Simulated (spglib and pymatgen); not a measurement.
# MgPd$_{3}$: one structure

MgPd3: tetragonal, a = 3.9762 Å, b = 3.9762 Å, c = 7.7363 Å, α = 90.00°, β = 90.00°, γ = 90.00°.

Question: Give the spacings of the planes (2 -1 0) and (2 -1 2) and the angle between them.

Answer: d(2 -1 0) = 1.778 Å, d(2 -1 2) = 1.616 Å, angle between normals 24.7°; both lie in the zone [-1 -2 0].

Question: Compute d for (332) and (130) and their interplanar angle.

Answer: d(332) = 0.911 Å, d(130) = 1.257 Å, angle between normals 29.6°; both lie in the zone [-3 1 3].

Question: Give the spacings of the planes (232) and (012) and the angle between them.

Answer: d(232) = 1.061 Å, d(012) = 2.773 Å, angle between normals 41.0°; both lie in the zone [2 -2 1].

Structure: Materials Project mp-1185927, relaxed with DFT. By spglib and pymatgen, symprec 0.01 Å.
